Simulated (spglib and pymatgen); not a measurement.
A powder of La₅Pb₃Se is hexagonal.

Simulated powder pattern, Cu Kα1, λ = 1.54056 Å (kinematic, ideal powder, no thermal factors, no anomalous dispersion; the 18 strongest lines at most, above 1 %, up to 2θ = 90°):

```csv
2θ (°),I/Imax (%)
22.03,13
24.59,23
28.05,10
30.70,97
30.80,100
31.90,59
39.11,8.4
40.61,28
44.93,20
47.27,30
50.41,14
54.52,8.4
54.70,12
59.51,11
60.67,16
60.90,19
71.59,8.8
85.01,9.3
```

Index the lines and give the lattice centring and cell parameters.

Centring P, a = 9.710 Å, b = 9.710 Å, c = 7.236 Å, α = 90.00°, β = 90.00°, γ = 120.00°. Lines: 22.03° (1 1 -2 1), 24.59° (0002), 28.05° (2 1 -3 0), 30.70° (2 1 -3 1), 30.80° (1 1 -2 2), 31.90° (3 0 -3 0), 39.11° (2 2 -4 1), 40.61° (3 1 -4 1), 44.93° (2 2 -4 2), 47.27° (2 1 -3 3), 50.41° (0004), 54.52° (5 0 -5 0), 54.70° (3 1 -4 3), 59.51° (4 2 -6 1), 60.67° (5 0 -5 2), 60.90° (3 0 -3 4), 71.59° (2 1 -3 5), 85.01° (5 3 -8 2)+(7 0 -7 2). The structure behind the pattern has space group P6₃/mcm (No. 193); the lines alone need not fix it.

Coordinates from mp-1188274 of the Materials Project (computed, not measured). Analysis: spglib and pymatgen, 0.01 Å.
